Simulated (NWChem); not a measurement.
```csv
,SMILES,formula,geometry optimised at
A,[Cl][Bi]([Br])[Br],BiBr2Cl,PBE0/def2-SVP
B,C=C=CB(O)F,C3H4BFO,PBE0/def2-SVP
C,[CH3][Al]([OH])[PH2],CH6AlOP,PBE0/def2-SVP
D,[Si](O)(C)(Cl)F,CH4ClFOSi,PBE0/def2-SVP
```

Question: Rank by dipole moment, lowest first, as NWChem gives it at PBE/def2-SVPD; def2 core potentials past Kr. Flexible species stand in one conformer each, which need not be the lowest.

Answer: C (0.52 D), D (1.24 D), B (2.65 D), A (3.34 D)
